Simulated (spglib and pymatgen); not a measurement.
An unreduced description of a crystal follows.

```
NdCd2
1.0
   -2.75525     0.90504    -4.12133
   -0.21248     4.45690     4.20180
    8.77465    -0.02905     3.37055
Cd Nd
4 2
Direct
  0.59073   0.71133   0.79997
  0.92407   0.37800   0.13331
  0.59073   0.21133   0.29997
  0.92407   0.87800   0.63331
  0.75740   0.79466   0.21664
  0.75740   0.29466   0.71664
```

### Question
Reduce this cell to its standard setting and name the space group.

### Answer
Hexagonal, point group 6/mmm, Pearson symbol hP3; the primitive cell holds 3 atoms. Sites, in one of the equivalent choices of origin:

Space group P6/mmm (No. 191); a = 5.0394 Å, b = 5.0394 Å, c = 3.4883 Å, α = 90.00°, β = 90.00°, γ = 120.00°

| atom | site | symmetry | x | y | z |
|---|---|---|---|---|---|
| Nd | 1a | 6/mmm | 0.0000 | 0.0000 | 0.0000 |
| Cd | 2d | -6m2 | 0.3333 | 0.6667 | 0.5000 |

The structure is the DFT-relaxed one (GGA, GGA+U or r2SCAN) of Materials Project entry mp-1008865. (spglib and pymatgen; tolerance 0.01 Å.)
